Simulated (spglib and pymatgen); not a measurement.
```cif
data_Cs4Li4Mo4O16
_chemical_formula_sum 'Cs4 Li4 Mo4 O16'
_space_group_name_H-M_alt 'F-43m'
_space_group_IT_number 216
_space_group_name_Hall 'F -4 2 3'
_cell_length_a 8.39206
_cell_length_b 8.39206
_cell_length_c 8.39206
_cell_angle_alpha 90.000
_cell_angle_beta 90.000
_cell_angle_gamma 90.000
loop_
_atom_site_label
_atom_site_type_symbol
_atom_site_symmetry_multiplicity
_atom_site_Wyckoff_symbol
_atom_site_fract_x
_atom_site_fract_y
_atom_site_fract_z
_atom_site_occupancy
Cs1 Cs 4 d 0.75000 0.75000 0.75000 1
Li1 Li 4 b 0.50000 0.50000 0.50000 1
Mo1 Mo 4 c 0.25000 0.25000 0.25000 1
O1 O 16 e 0.37121 0.37121 0.37121 1
```

### Question
Which lines does a powder of this crystal give with neutron radiation (λ = 1.5401 Å)?

### Answer
Simulated powder pattern, neutron, λ = 1.5401 Å (kinematic, ideal powder, no thermal factors, coherent scattering alone; the 30 strongest lines at most, above 1 %, up to 2θ = 90°):

```tsv
2θ (°)	I/Imax (%)	hkl
18.29	71	(111)
21.15	68	(200)
30.08	32	(220)
35.44	67	(311)
37.07	100	(222)
43.07	13	(400)
47.15	33	(331)
48.45	43	(420)
53.43	24	(422)
56.95	39	(511)+(333)
62.54	94	(440)
65.76	41	(531)
66.81	40	(442)+(600)
70.95	15	(620)
73.98	20	(533)
74.99	96	(622)
78.95	6.7	(444)
81.88	33	(551)+(711)
82.86	36	(640)
86.73	26	(642)
89.63	52	(731)+(553)
```

Coordinates from mp-551629 of the Materials Project (computed, not measured). Worked out with spglib and pymatgen to 0.01 Å.
